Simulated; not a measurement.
Quick settings and what they miss: CdAg₃ (P1, 4 atoms in the cell)

Self-consistent single point.

```yaml
crystal:
  lattice:
    - [4.15942, 0.00000, 0.00000]
    - [0.00000, 4.15942, 0.00000]
    - [0.00000, 0.00000, 4.15942]
  atoms:
    - { symbol: Cd, position: [0.00864, 0.99841, 0.99165] }
    - { symbol: Ag, position: [0.01739, 0.49590, 0.49617] }
    - { symbol: Ag, position: [0.47774, 0.00684, 0.49562] }
    - { symbol: Ag, position: [0.49622, 0.49885, 0.01656] }
```

Computed with r2SCAN, PAW files made with PBE (plane waves).

Base settings: basis.ecutwfc = 500 eV; kpoints.mp_grid.grid = 5 5 5; hamiltonian.xc = r2scan; hamiltonian.pseudopotentials = {kind: paw} (the program's default PAW files); scf.occupations.method = cold; scf.occupations.width = 0.136 eV.

Tight run (finer mesh or higher cutoff; not a proven limit): basis.ecutwfc: 500 eV → 700 eV; kpoints.mp_grid.grid: 5 5 5 → 7 7 7; scf.convergence.dr2_threshold: default (1e-07 eV) → 1e-09 eV. It gave Fermi level (on the code's own zero) 16.78 eV; pressure 0.57 GPa; largest force (vector length) 0.721 eV/Å.

Quick runs, as changes from the base:
- A: the base itself
- B: basis.ecutwfc: 500 eV → 335 eV; kpoints.mp_grid.grid: 5 5 5 → 2 2 2; hamiltonian.xc: r2scan → lda; scf.occupations.method: cold → methfessel_paxton; scf.occupations.width: 0.136 eV → 0.5 eV [LDA (PW92)]
- C: basis.ecutwfc: 500 eV → 350 eV; kpoints.mp_grid.grid: 5 5 5 → 4 4 4; kpoints.mp_grid.shift: default → 0.5 0.5 0.5; width narrowed by the program to 0.1100 eV
- D: kpoints.mp_grid.grid: 5 5 5 → 4 4 4; kpoints.mp_grid.shift: default → 0.5 0.5 0.5; scf.convergence.dr2_threshold: default (1e-07 eV) → 0.0001 eV; width narrowed by the program to 0.1100 eV
- E: basis.ecutwfc: 500 eV → 400 eV; kpoints.mp_grid.grid: 5 5 5 → 6 6 6; kpoints.mp_grid.shift: default → 0.5 0.5 0.5

Energies are extrapolated to zero smearing width, which holds to low order in the width alone.

Dashes: energy of B, another energy zero; count of B, another kind of functional, whose work the count does not hold.

† marks runs with another functional, U, potentials or spin treatment: their distance from the tight run is not a convergence error alone.

The count of work is k-points × plane waves × bands × iterations; it is no time. 

Pressures in the table are the program's without its Pulay estimate, at a fixed set of plane waves; the tight run's value above holds the estimate.

The starting cell comes from a database of computed structures (which also holds hypothetical and non-ambient phases and stackings), without a prior relaxation at this level. Its atoms were displaced at random from the sites of space group no. 221.

```tsv
run	energy less tight (meV/atom)	pressure less tight (GPa)	largest miss in a force vector (eV/Å)	count of work / tight
A	-21.4	-0.42	0.020	0.19
B†	–	-7.54	0.193	–
C	-33.3	-0.54	0.040	0.065
D	-44.1	-0.24	0.043	0.10
E	-1.4	0.02	0.019	0.23
```

Among the runs at the tight run's level, the energy misses run from 1.4 to 44.1 meV/atom.

Left out of this page: 1 run of the series outside the window shown, repeating another row's setting, or not comparable.

Keys are those of the program.
